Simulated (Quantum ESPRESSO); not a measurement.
**Habitual settings against a tight run: BaIn4 (P1, 5 atoms in the cell)**

Self-consistent single point.

```xyz
5
Lattice="-2.5148 2.5148 6.0338 2.5148 -2.5148 6.0338 2.5148 2.5148 -6.0338" Properties=species:S:1:pos:R:3 pbc="T T T"
Ba     0.0006     0.0155     0.0412
In    -0.0464     2.5569     3.0721
In     2.5355    -0.0228     2.9436
In    -0.0228    -0.0240     7.4589
In     0.0480    -0.0107     4.5857
```

Computed with PBEsol, GBRV 1.5 ultrasoft (PBESOL) pseudopotentials (plane waves; Quantum ESPRESSO).

Base settings: ecutwfc = 40 Ry; ecutrho = 200 Ry; occupations = smearing; smearing = fd; degauss = 0.0036749 Ry; potentials = {Ba: ba_pbesol_v1.uspp.F.UPF, In: in_pbesol_v1.4.uspp.F.UPF}; K_POINTS = automatic 4 4 4 0 0 0; conv_thr = 1e-10 Ry; mixing_beta = 0.5.

Tight run (finer mesh or higher cutoff; not a proven limit): ecutwfc: 40 Ry → 56 Ry; ecutrho: 200 Ry → 280 Ry; conv_thr: 1e-10 Ry → 7.3e-11 Ry; K_POINTS: automatic 4 4 4 0 0 0 → automatic 6 6 6 0 0 0. It gave Fermi level (on the code's own zero) 9.44 eV; pressure -1.52 GPa; largest force (vector length) 0.274 eV/Å.

Quick runs, as changes from the base:
- A: the base itself
- B: ecutwfc: 40 Ry → 32 Ry; ecutrho: 200 Ry → 160 Ry; K_POINTS: automatic 4 4 4 0 0 0 → automatic 2 2 2 0 0 0
- C: ecutwfc: 40 Ry → 20 Ry; ecutrho: 200 Ry → 100 Ry; K_POINTS: automatic 4 4 4 0 0 0 → automatic 4 4 4 1 1 1
- D: ecutwfc: 40 Ry → 20 Ry; ecutrho: 200 Ry → 100 Ry; K_POINTS: automatic 4 4 4 0 0 0 → automatic 2 2 2 0 0 0
- E: ecutwfc: 40 Ry → 24 Ry; ecutrho: 200 Ry → 120 Ry; smearing: fd → gauss; degauss: 0.0036749 Ry → 0.0147 Ry; K_POINTS: automatic 4 4 4 0 0 0 → automatic 3 3 3 0 0 0

Energies are extrapolated to zero smearing width, which holds to low order in the width alone (under cold and Methfessel-Paxton smearing the free energy itself is taken).

Dashes: time of D, under 30 s.

The count of work is k-points × plane waves × bands × iterations; it is no time. Core times come from one kind of shared machine and are given to one figure; runs under 30 s give none.

The starting cell comes from a database of computed structures (which also holds hypothetical and non-ambient phases and stackings), without a prior relaxation at this level. Its atoms were displaced at random from the sites of space group no. 139.

```csv
run,energy less tight (meV/atom),pressure less tight (GPa),largest miss in a force vector (eV/Å),count of work / tight,core time / tight (rough)
A,41.7,-0.67,0.091,0.20,0.2
B,385.6,-0.83,0.349,0.034,0.05
C,9099.2,-222.75,0.072,0.061,0.07
D,9450.1,-222.19,0.411,0.017,–
E,2056.2,-69.64,0.057,0.036,0.05
```

Among the runs at the tight run's level, the energy misses run from 41.7 to 9450.1 meV/atom.

Left out of this page: 1 run of the series outside the window shown, repeating another row's setting, or not comparable.
